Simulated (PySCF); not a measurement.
Gas-phase reaction: C₄H₁₀ (n-butane) → 2 C₂H₅

Method: PySCF energies (xtb for GFN2) plus ideal-gas RRHO corrections (1 bar). Table values come from the NASA 1993 polynomials. S°(298 K) at PBE0/def2-TZVP differs from the NASA 1993 table for C₄H₁₀ (n-butane) (-9 J/mol/K), C₂H₅ (+9 J/mol/K); whether the harmonic model or the table's entry is off was not settled. † marks an energy on the PBE0/def2-TZVP geometry and frequencies; other levels use their own. MP2 freezes the core. Open shells (unrestricted): C₂H₅ (multiplicity 2); the rest are closed-shell singlets. GFN2 has no spin-polarisation term. MP2 isn't extrapolated to the basis-set limit; its ΔH°(298 K) is 384.0 kJ in def2-SVP and 384.4 kJ in def2-TZVPP. The harmonic model lacks anharmonicity and excited electronic states, which grow with temperature; levels with a mode under 35 cm⁻¹ are left out. Internal rotation in C₄H₁₀ (n-butane), C₂H₅ is treated as a harmonic vibration of one conformer, which makes the entropy rough. The table's entry may be an old estimate for C₂H₅ (not checked at source).

```csv
level,"ΔH°(298 K), kJ",minus table,"ΔG°(1000 K), kJ"
table,363.1,-,180.8
BLYP/def2-TZVP†,318.2,-44.9,101.2
GFN2-xTB,481.0,117.9,257.7
M06-2X/def2-TZVP†,365.8,2.7,148.8
MP2/def2-TZVPP†,384.4,21.3,167.3
PBE/def2-SVP,362.0,-1.1,145.0
PBE0/def2-SVP†,358.6,-4.5,141.5
PBE0/def2-TZVP,346.2,-16.9,129.2
ωB97X-V/def2-TZVP†,368.0,4.9,151.0
```
